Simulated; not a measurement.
Output of an unnamed-code run (abridged):

```
WARN dft: RAYON_NUM_THREADS=1 ignored (pool sized by the plan → 1); use --threads N
Pseudopotentials: kind: paw
Pseudopotential: Na, paw, valence charge 9
Pseudopotential: Al, paw, valence charge 3
Pseudopotential: Si, paw, valence charge 4
Crystal: 6 atoms, lattice volume = 112.598 Å³
Basis set: ecut = 420 eV, 2197 PW (Γ), exchange–correlation on 60×60×90 points (8 copies of the dense FFT grid, shifted against one another)
Bands: 20, of which v1, the nominal top of the filled ones, is band 14 counted from 1 (13 counted from 0)
Symmetry: 1 space group operations
Space group: P1 (ITA 1), of the structure as read, at distance tolerance 4.8e-5 Å
k-points: 196 of 384 (time reversal used)
PAW frozen core: Na, regenerated for the run's functional, and the local potential with it
PAW frozen core: Al, regenerated for the run's functional, and the local potential with it
PAW frozen core: Si, regenerated for the run's functional, and the local potential with it
Initial density: superposition of atomic densities (neutral atoms: chi_scale 0, normalization atom), corrected by the library's trained network
Initial wavefunctions: pseudopotential atomic-orbital guess
Eigensolver: davidson
Functional: x = pbesol(κ = 0.804, μ = 0.12345679012345678), c = pbesol(β = 0.046)
SCF iter   1: F=—  HF=-4484.674313 eV  |F-HF|=—  |Δ(HF+E_count)|=         —  Δρ=2.47e-3  dr2=1.45e-2  ethr=1.77e-3  ⟨swp⟩=6.8  Hψ=23281  notcnv=0
all-band conjugate gradients solve this SCF's bands
preconditioner: auto → Kerker (q_TF=auto, 2.164 Å⁻¹)
SCF iter   2: F=—  HF=-4484.672009 eV  |F-HF|=—  |Δ(HF+E_count)|=   2.30e-3  S|Δr|=    0.00e0  Δρ=1.46e-3  dr2=6.51e-3  ethr=5.19e-5  ⟨swp⟩=1.0  Hψ=5488  notcnv=0
SCF iter   3: F=—  HF=-4484.670803 eV  |F-HF|=—  |Δ(HF+E_count)|=   1.21e-3  S|Δr|=    0.00e0  Δρ=3.13e-4  dr2=3.41e-4  ethr=2.33e-5  ⟨swp⟩=2.4  Hψ=5016  notcnv=0
SCF iter   4: F=—  HF=-4484.670744 eV  |F-HF|=—  |Δ(HF+E_count)|=   5.82e-5  S|Δr|=    0.00e0  Δρ=1.55e-4  dr2=7.97e-5  ethr=1.22e-6  ⟨swp⟩=1.5  Hψ=4485  notcnv=0
SCF iter   5: F=—  HF=-4484.670757 eV  |F-HF|=—  |Δ(HF+E_count)|=   1.24e-5  S|Δr|=    0.00e0  Δρ=3.49e-5  dr2=2.73e-6  ethr=2.85e-7  ⟨swp⟩=2.5  Hψ=5105  notcnv=0
SCF iter   6: F=—  HF=-4484.670756 eV  |F-HF|=—  |Δ(HF+E_count)|=   7.30e-7  S|Δr|=    0.00e0  Δρ=9.19e-6  dr2=1.54e-7  ethr=9.75e-9  ⟨swp⟩=2.8  Hψ=6298  notcnv=0
SCF iter   7: F=-4484.670756 eV  HF=-4484.670756 eV  |F-HF|=8.82e-11  |Δ(HF+E_count)|=   2.62e-8  S|Δr|=    0.00e0  Δρ=1.69e-6  dr2=4.05e-9  ethr=3.57e-10  ⟨swp⟩=8.1  Hψ=17438  notcnv=0
SCF 1 converged in 7 iterations: F = -4484.670756 eV  dr2 = 4.05e-9
SCF converged after 7 iterations
Stability not checked (fill_not_monotonic)
Free energy (F): -4484.670756 eV
Harris-Foulkes:  -4484.670756 eV  (|F-HF|=8.82e-11)
Internal energy: -4484.670955 eV  (E = F + TS)
E sigma→0 (E₀):  -4484.670806 eV
Entropy (-TS):   0.000199 eV (0.033 meV/atom)
Fermi energy:    6.906056 eV
--- Per-component energies (eV) ---
  E_band       = -155.685876
  E_kinetic    = 302.028416
  E_local      = -1512.993647  (includes V_loc(G=0)·N_el)
  E_nonlocal   = 230.290762
  E_hartree    = 570.752490
  E_xc         = -296.765505
  E_vxc        = -266.266780  (∫ρ·V_xc dr)
  E_paw        = -2701.691461  (= ΣΔE_a)
  E_vpaw       = -50.248935  (= ΣTr[D̂ρ^β])
  E_aug_tail   = 0.000016  (compensation charges beyond the density's cutoff)
  E_ewald      = -1076.492103
  E_core_change = 0.200075  (= ΣΔE_core)
  E_smearing   = 0.000199  (= −TS)
  E_closure    = -0.000000  (closes the sum)
  Σ components = -4484.670756   (vs F -4484.670756, Δ=0.00e0)
--- Forces (eV/Å), atoms counted from 1 ---
  atom   1  Na     0.18910584    -0.23950079    -0.09108643
  atom   2  Al     0.01361215    -0.05732418    -0.24106405
  atom   3  Si    -0.71837423    -0.36438680     0.10465615
  atom   4  Si     0.00508503     0.27627134    -0.20031153
  atom   5  Si    -0.09840572     0.71926504     0.02836457
  atom   6  Si     0.60898579    -0.33434132     0.39943565
  max |Σ_I F_I| component: 1.67e-5 eV/Å
--- Stress (GPa, compression-positive) ---
       -0.668807      -0.095609      -0.629419
       -0.095609      -0.965877       1.139843
       -0.629419       1.139843      -0.585532
  P = ⅓ Tr σ = -0.7401 GPa (-7.401 kbar)
  The stress holds the Pulay correction. Without it, at fixed plane waves, as pw.x and ABINIT print it: P = -0.7628 GPa
--- Band table (eV; the first three rows and the last of 196) ---
  k-point 0: bands = ["-45.0693", "-17.1816", "-17.1710", "-17.1682", "-5.6895", "-1.3461", "1.2096", "1.4569", "1.9046", "1.9450", "3.5325", "5.8268", "6.1143", "6.6050", "6.7997", "8.0342", "8.6203", "8.7059", "9.6619", "9.7552"]
  k-point 1: bands = ["-45.0693", "-17.1817", "-17.1710", "-17.1682", "-5.6602", "-1.5806", "1.4499", "1.5839", "1.9228", "1.9798", "3.6135", "5.6892", "5.9515", "6.1811", "6.6893", "8.3921", "8.6162", "8.7172", "10.0301", "10.1028"]
  k-point 2: bands = ["-45.0693", "-17.1820", "-17.1710", "-17.1682", "-5.5980", "-1.9552", "1.4838", "1.9469", "1.9632", "2.3663", "3.7464", "5.4424", "5.6115", "5.7315", "6.4907", "8.3020", "8.6219", "8.6849", "10.2267", "10.6075"]
  k-point 195: bands = ["-45.0692", "-17.1812", "-17.1756", "-17.1730", "-2.3348", "-2.0347", "-1.8294", "-1.5110", "1.0564", "2.4614", "2.5198", "3.6132", "7.2580", "8.1690", "8.9892", "9.1946", "9.8400", "9.9854", "10.1194", "10.9567"]
```

The structure:

```
CELL_PARAMETERS angstrom
      4.33359     0.00000     0.00000
      0.00000     4.33359     0.00000
      0.00000     0.00000     5.99563
ATOMIC_POSITIONS crystal
  Na 0.98447 0.01381 0.33676
  Al 0.50090 0.49561 0.68453
  Si 0.51383 0.99475 0.98522
  Si 0.01063 0.50440 0.99578
  Si 0.50513 0.46972 0.21340
  Si 0.98505 0.02171 0.78433
```

### Question
Write an input that gives this output.

### Answer
Other spellings and defaults could give the same log, and not every line can be read from it. The input that was run (DFT, PBEsol, plane waves, default PAW files made with PBE):

Input for the unnamed code:
```yaml
# NaAlSi4
crystal:
  lattice:
    - [4.33359000, 0.00000000, 0.00000000]
    - [0.00000000, 4.33359000, 0.00000000]
    - [0.00000000, 0.00000000, 5.99563000]
  atoms:
    - { symbol: Na, position_ang: [-0.06730499, 0.05985121, 2.01908836] }
    - { symbol: Al, position_ang: [2.17069956, 2.14777921, 4.10417062] }
    - { symbol: Si, position_ang: [2.22671555, -0.02275135, 5.90700859] }
    - { symbol: Si, position_ang: [0.04604439, 2.18584980, 5.97032844] }
    - { symbol: Si, position_ang: [2.18903498, 2.03557389, 1.27944346] }
    - { symbol: Si, position_ang: [-0.06480450, 0.09408224, 4.70254648] }
basis:
  ecutwfc: 420.0
kpoints:
  mp_grid:
    grid: [8, 8, 6]
hamiltonian:
  xc: pbesol
  pseudopotentials:
    kind: paw
scf:
  occupations:
    method: methfessel_paxton
    width: 0.1
output:
  forces: true
  eigenvalues: true
  stress: true
```

The starting cell comes from a database of computed structures (which also holds hypothetical and non-ambient phases and stackings), without a prior relaxation at this level. Its atoms were displaced at random from the sites of space group no. 99. The unnamed code's pressure includes its estimate of the finite-basis (Pulay) stress.

The unnamed code is a quantum-chemistry and plane-wave program.
